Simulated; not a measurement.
Unnamed-code run on Rb2AgRhF6 (Fm-3m, 10 atoms in the cell): self-consistent single point.

Method of the run: HSE06, default PAW files made with PBE (plane waves; the unnamed code).

```yaml
crystal:
  lattice:
    - [0.00000, 4.35413, 4.35413]
    - [4.35413, 0.00000, 4.35413]
    - [4.35413, 4.35413, 0.00000]
  atoms:
    - { symbol: Rb, position: [0.25000, 0.25000, 0.25000] }
    - { symbol: Rb, position: [0.75000, 0.75000, 0.75000] }
    - { symbol: Ag, position: [0.50000, 0.50000, 0.50000] }
    - { symbol: Rh, position: [0.00000, 0.00000, 0.00000] }
    - { symbol: F, position: [0.22962, 0.22962, 0.77038] }
    - { symbol: F, position: [0.77038, 0.77038, 0.22962] }
    - { symbol: F, position: [0.77038, 0.22962, 0.22962] }
    - { symbol: F, position: [0.22962, 0.77038, 0.77038] }
    - { symbol: F, position: [0.22962, 0.77038, 0.22962] }
    - { symbol: F, position: [0.77038, 0.22962, 0.77038] }
```

Reference input (self-consistent single point, DFT, HSE06, plane waves, default PAW files made with PBE): basis.ecutwfc = 420 eV; kpoints.mp_grid.grid = 3 3 3; hamiltonian.xc = hse06; hamiltonian.pseudopotentials = {kind: paw} (the program's default PAW files); scf.occupations.method = fixed. This run's input differs from it in these lines:

Input for the unnamed code:
```diff
@@ -17,3 +17,3 @@
 basis:
-  ecutwfc: 420.0
+  ecutwfc: 380.0
 kpoints:
```

Log, with long lists cut:

```
   [... inner SCF lines left out ...]
SCF 1 stopped early in 4 iterations: F = -25381.478823 eV  dr2 = 1.72e-4
Functional: x = pbe(κ = 0.804, μ = 0.2195149727645171) + 0.25 (exact − pbe) at short range (hse, ω = 0.20786987370883472 Å⁻¹), c = pbe(β = 0.06672455060314922); HSE06 as pw.x's `hse` composes it (authors' and Libxc's form: `xc: wpbeh`)
Exchange kernel: α = 0.2500, screened, ω = 0.2079 Å⁻¹, Wigner–Seitz truncation, v(0) = 1040.6269 eV·Å³, q-mesh 3×3×3, nearest image of the exchange supercell L = 18.47 Å, pair-density grid 25×25×25, without the augmentation charges, whose exchange [...]
   [... lines left out ...]
hybrid outer 2: dexx = +1.756e-6 eV, tail = 9.71e-8 eV, Δε = 3.47e-3 eV (about 9.17e-5 eV left of the loop's levels), ΔF = 3.64e-2 eV/Å (tail 4.61e-3)
Exchange kernel: α = 0.2500, screened, ω = 0.2079 Å⁻¹, Wigner–Seitz truncation, v(0) = 1040.6269 eV·Å³, q-mesh 3×3×3, nearest image of the exchange supercell L = 18.47 Å, pair-density grid 25×25×25, without the augmentation charges, whose exchange [...]
SCF 4 converged in 3 iterations: F = -25391.357149 eV  dr2 = 7.58e-10
hybrid outer 3: dexx = +5.559e-9 eV, tail = 1.64e-9 eV, Δε = 1.67e-4 eV (about 2.57e-5 eV left of the loop's levels), ΔF = 2.98e-4 eV/Å (tail 2.72e-4)
hybrid SCF converged: 3 outer / 15 inner (+4 warm-up), last move |dexx| = 5.56e-9 eV, tail = 1.64e-9 eV
Stability not checked (fock_operator)
Free energy (F): -25391.357149 eV
Frozen-core exchange: fock
Internal energy: -25391.357149 eV  (E = F + TS)
E sigma→0 (E₀):  -25391.357149 eV
Fermi energy:    4.414184 eV
--- Forces (eV/Å), atoms counted from 1 ---
  atom   1  Rb     0.00000000    -0.00000000    -0.00000000
  atom   2  Rb     0.00000000     0.00000000    -0.00000000
  atom   3  Ag     0.00000000    -0.00000000    -0.00000000
  atom   4  Rh    -0.00000000     0.00000000     0.00000000
   [... lines left out ...]
  atom  10  F      0.00000000     0.51877898     0.00000000
--- Stress (GPa, compression-positive) ---
        0.049354      -0.000000       0.000000
        0.000000       0.049354      -0.000000
        0.000000       0.000000       0.049354
  P = ⅓ Tr σ = 0.0494 GPa (0.494 kbar)
  The stress holds the Pulay correction. Without it, at fixed plane waves, as pw.x and ABINIT print it: P = -1.6372 GPa
```

The run converged, with 19 iterations in all over 4 SCF loops. Against the reference run the free energy rises by 12.2 meV/atom, the pressure moves little (0.06 to 0.05 GPa), the largest force moves little (0.517 to 0.519 eV/Å) and the gap on the mesh moves little (4.026 to 4.024 eV).

The starting cell comes from a database of computed structures (which also holds hypothetical and non-ambient phases and stackings), without a prior relaxation at this level. Its lattice was rescaled by a random factor within 2.5 % of one. The unnamed code's pressure includes its estimate of the finite-basis (Pulay) stress. Without the estimate this run gives -1.64 GPa. The cutoff lies below the one recommended for these files.

Cost on one core of a shared machine: roughly 90 s.
